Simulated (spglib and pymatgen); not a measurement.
Lu$_{3}$(CuGe)$_{4}$ in Immm

```cif
data_Cu8Ge8Lu6
_chemical_formula_sum 'Lu6 Cu8 Ge8'
_space_group_name_H-M_alt 'Immm'
_space_group_IT_number 71
_space_group_name_Hall '-I 2 2'
_cell_length_a 4.11536
_cell_length_b 6.53852
_cell_length_c 13.64309
_cell_angle_alpha 90.000
_cell_angle_beta 90.000
_cell_angle_gamma 90.000
loop_
_atom_site_label
_atom_site_type_symbol
_atom_site_symmetry_multiplicity
_atom_site_Wyckoff_symbol
_atom_site_fract_x
_atom_site_fract_y
_atom_site_fract_z
_atom_site_occupancy
Lu1 Lu 2 d 0.00000 0.50000 0.00000 1
Lu2 Lu 4 i 0.00000 0.00000 0.12940 1
Cu1 Cu 8 l 0.00000 0.19142 0.33094 1
Ge1 Ge 4 j 0.00000 0.50000 0.21445 1
Ge2 Ge 4 h 0.50000 0.19228 0.00000 1
```

Problem. Decompose the zone-centre vibrations into irreducible representations and say which are IR or Raman active.

Solution. Point group mmm, 11 atoms in the primitive cell, 33 modes. Γ = 5Ag + 2B1g + 3B2g + 5B3g + Au + 6B1u + 6B2u + 5B3u. Acoustic: B1u + B2u + B3u. IR active: 5B1u + 5B2u + 4B3u. Raman active: 5Ag + 2B1g + 3B2g + 5B3g. Silent: Au. (Labels as in phonopy's character tables, standard setting.)

Coordinates from mp-1102425 of the Materials Project (computed, not measured). (spglib and pymatgen; tolerance 0.01 Å.)
